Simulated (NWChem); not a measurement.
# CH₂FNO₂Si; SMILES [Si@]1(F)(O)OC=N1

```xyz
8

O      1.2864     1.3075     0.0651
Si     0.0034     0.3237    -0.0645
F     -1.3329     1.2113    -0.1134
N      0.1232    -1.0856    -1.1027
C      0.0021    -1.7190     0.0075
O     -0.1302    -0.9359     1.1213
H      1.1666     2.2098     0.3762
H     -0.0062    -2.8078     0.1672
```
Atoms are numbered in this order, from 1.

Results from NWChem. Pople sets run with spherical d functions. Geometry: optimised at PBE0/def2-SVP. B3LYP is NWChem's, with the RPA form of VWN correlation. Level: B3LYP/6-31G* with SMD (1 M gas to 1 M solution), gas-phase geometry. Reactions with the solvent are ignored.

For solvent chloroform:

| Property | Value |
|---|---|
| solvation free energy (kcal/mol) | -6.3 |
| cavity-dispersion-structure term (kcal/mol) | 1.1 |

What are these values for solvent ethanol?

The solvation free energy (kcal/mol) is -8.5 and the cavity-dispersion-structure term (kcal/mol) comes out as 2.5.
